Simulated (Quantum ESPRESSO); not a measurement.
## Electric field gradients in Ba2TaTlO6

```yaml
crystal:
  lattice:
    - [0.00000, 4.26484, 4.26484]
    - [4.26484, 0.00000, 4.26484]
    - [4.26484, 4.26484, 0.00000]
  atoms:
    - { symbol: Ba, position: [0.25000, 0.25000, 0.25000] }
    - { symbol: Ba, position: [0.75000, 0.75000, 0.75000] }
    - { symbol: Ta, position: [0.00000, 0.00000, 0.00000] }
    - { symbol: Tl, position: [0.50000, 0.50000, 0.50000] }
    - { symbol: O, position: [0.76542, 0.23458, 0.23458] }
    - { symbol: O, position: [0.23458, 0.76542, 0.76542] }
    - { symbol: O, position: [0.23458, 0.76542, 0.23458] }
    - { symbol: O, position: [0.76542, 0.23458, 0.76542] }
    - { symbol: O, position: [0.23458, 0.23458, 0.76542] }
    - { symbol: O, position: [0.76542, 0.76542, 0.23458] }
```
The cell comes from the Materials Project (a computed structure). It is Ba2TaTlO6 in Fm-3m; whether this form has been observed was not checked. Stability against distortions was not tested. The run has no spin polarisation.

Principal values are ordered |Vxx| ≤ |Vyy| ≤ |Vzz|, η = (Vxx − Vyy)/Vzz, and C_Q = eQVzz/h is given by its size. Cores are frozen. Against all-electron runs on small test molecules, this scheme's |Vzz| missed by −2 to +6 % on O.

Quadrupole moments taken as inputs (sizes, barn, from the tables of PySCF and pymatgen): ¹³⁷Ba 0.245, ¹⁸¹Ta 3.17, ¹⁷O 0.0256.

Task: What do the calculations give at each independent site (field gradients by the PAW reconstruction of the field gradient on a scalar-relativistic PBE ground state (a modified build of Quantum ESPRESSO, JTH datasets), 22.5 Ha, k-mesh 5×5×5 through Γ)?

Result: 
```csv
site,site symmetry,Vzz (10²¹ V/m²),η_Q,∣C_Q∣ (MHz)
"Ba (atoms 1, 2)",-43m,0,–,0 (¹³⁷Ba)
Ta (atom 3),m-3m,0,–,0 (¹⁸¹Ta)
Tl (atom 4),m-3m,0,–,–
"O (atoms 5, 6, 7, 8, 9, 10)",4mm,5.29,0.00,3.28 (¹⁷O)
```
